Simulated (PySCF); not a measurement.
B(AsH2)(H)(OMe) (CH₆AsBO), SMILES COB[AsH2]. Atoms are numbered in the order given.

```xyz
10

B      0.4073     0.4736    -0.6092
As    -0.1938    -0.0412     1.2785
H     -1.6018    -0.4791     0.8850
H     -0.6124     1.3771     1.6581
H      1.1463     1.4223    -0.7756
O      0.0641    -0.3122    -1.6395
C      0.5094    -0.1066    -2.9702
H      1.0582    -0.9997    -3.3074
H     -0.3655     0.0331    -3.6239
H      1.1663     0.7758    -3.0440
```

Geometry: B3LYP-D3(BJ)/def2-SVP. The structure was generated by enumeration, and PubChem lists no compound with its InChIKey, so it may never have been made. Other conformers were not sampled.

Level of theory: PBE/def2-TZVP run with PySCF.

Atomic charges (e):

```json
[
 {"atom": "B1", "meta-Löwdin": "0.05", "Löwdin": "-0.82", "IAO": "0.05"},
 {"atom": "As2", "meta-Löwdin": "0.00", "Löwdin": "0.36", "IAO": "0.06"},
 {"atom": "H3", "meta-Löwdin": "0.01", "Löwdin": "0.01", "IAO": "-0.01"},
 {"atom": "H4", "meta-Löwdin": "0.01", "Löwdin": "0.01", "IAO": "-0.01"},
 {"atom": "H5", "meta-Löwdin": "-0.01", "Löwdin": "0.05", "IAO": "-0.01"},
 {"atom": "O6", "meta-Löwdin": "-0.29", "Löwdin": "0.36", "IAO": "-0.32"},
 {"atom": "C7", "meta-Löwdin": "-0.13", "Löwdin": "-0.31", "IAO": "-0.22"},
 {"atom": "H8", "meta-Löwdin": "0.13", "Löwdin": "0.12", "IAO": "0.16"},
 {"atom": "H9", "meta-Löwdin": "0.13", "Löwdin": "0.12", "IAO": "0.16"},
 {"atom": "H10", "meta-Löwdin": "0.11", "Löwdin": "0.12", "IAO": "0.14"}
]
```

### Question
Give the Mayer and Wiberg (Löwdin basis) orders of the bonds. (Estimate from the structure and the level; the computed values follow.)

### Answer

| bond | Mayer | Wiberg |
|---|---|---|
| B1–As2 | 1.13 | 1.54 |
| As2–H3 | 0.94 | 0.95 |
| As2–H4 | 0.94 | 0.94 |
| B1–H5 | 0.95 | 0.90 |
| B1–O6 | 1.39 | 2.01 |
| O6–C7 | 0.93 | 1.39 |
| C7–H8 | 0.96 | 0.93 |
| C7–H9 | 0.96 | 0.93 |
| C7–H10 | 0.96 | 0.92 |
